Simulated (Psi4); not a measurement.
C$_{2}$H$_{3}$O$_{2}$ (SMILES O=CC=[OH+]), charge +1, singlet, at a GFN2-xTB geometry. Base run: HF/STO-3G in Psi4.

Here is a job for Psi4.
```
memory 2 GB

molecule {
1 1
  C    -0.04396386    0.69544035    0.00935354
  C    -0.06464198   -0.82995851   -0.02787455
  O     0.95492356    1.40616129    0.09362745
  H    -1.02152515    1.20407087   -0.04387263
  O    -1.09460501   -1.41727701   -0.09392788
  H     0.92972043   -1.30803517    0.01232143
  H     1.86089146    0.99999905    0.14508080
}

set basis sto-3g
set stability_analysis check
set scf_type pk

energy('scf')
print_variables()
```

The bond that is stretched is that between atoms 4 and 1. A test that says stable can miss a lower solution.

Variants of this job, named by their change:

```csv
change,ΔE vs base (mEh),<S^2>,outcome
base,0.000,0.000,converged
stability_analysis = follow; reference = uhf,-4.052,0.285,converged
bond × 1.25,37.453,0.000,converged
stability_analysis = follow; reference = uhf; bond × 1.25,33.585,0.273,converged
bond × 1.5,109.7,0.000,converged
stability_analysis = follow; reference = uhf; bond × 1.5,104.8,0.425,converged
bond × 1.8,195.4,0.000,converged
stability_analysis = follow; reference = uhf; bond × 1.8,-,-,not converged
bond × 2.2,282.0,0.000,converged
stability_analysis = follow; reference = uhf; bond × 2.2,-,-,not converged
bond × 3.0,364.3,0.000,converged
stability_analysis = follow; reference = uhf; bond × 3.0,-,-,not converged
```

Psi4 reported an instability in these rows: stability_analysis = follow; reference = uhf; stability_analysis = follow; reference = uhf; bond × 1.25; stability_analysis = follow; reference = uhf; bond × 1.5; stability_analysis = follow; reference = uhf; bond × 1.8; stability_analysis = follow; reference = uhf; bond × 2.2; stability_analysis = follow; reference = uhf; bond × 3.0 (restricted rows aren't judged here).

Where a bond breaks into two radicals, a solution with restricted orbitals usually stops being the lowest and lies too high; an unrestricted one lies lower at the price of spin contamination, which <S^2> shows.
